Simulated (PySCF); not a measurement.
Gas-phase reaction: 3 C4H8 (isobutene) ⇌ 4 CH4 + 4 C2H2 (acetylene)

Method: PySCF energies (xtb for GFN2) plus ideal-gas RRHO corrections (1 bar). Table values come from the NASA 1993 polynomials. † marks an energy on the PBE0/def2-TZVP geometry and frequencies; other levels use their own. MP2 freezes the core. 6-31G* has spherical d functions here. All species are closed-shell singlets. B3LYP is the form with VWN-RPA correlation. MP2 isn't extrapolated to the basis-set limit; its ΔH°(298 K) is 709.3 kJ in def2-SVP and 669.8 kJ in def2-TZVPP. The harmonic model lacks anharmonicity and excited electronic states, which grow with temperature; levels with a mode under 35 cm⁻¹ are left out. Internal rotation in C4H8 (isobutene) is treated as a harmonic vibration of one conformer, which makes the entropy rough.

```csv
level,"ΔH°(298 K), kJ",minus table,"ΔG°(1400 K), kJ"
table,665.7,-,-288.3
B3LYP/6-31G*,737.3,71.6,-229.9
BLYP/def2-TZVP†,557.5,-108.2,-395.6
GFN2-xTB,763.1,97.4,-169.0
M06-2X/def2-TZVP†,691.3,25.6,-261.8
MP2/def2-TZVPP†,669.8,4.1,-283.3
PBE/def2-SVP,812.0,146.3,-135.2
PBE/def2-TZVP†,725.4,59.7,-227.6
PBE0/def2-SVP†,852.2,186.5,-100.9
```
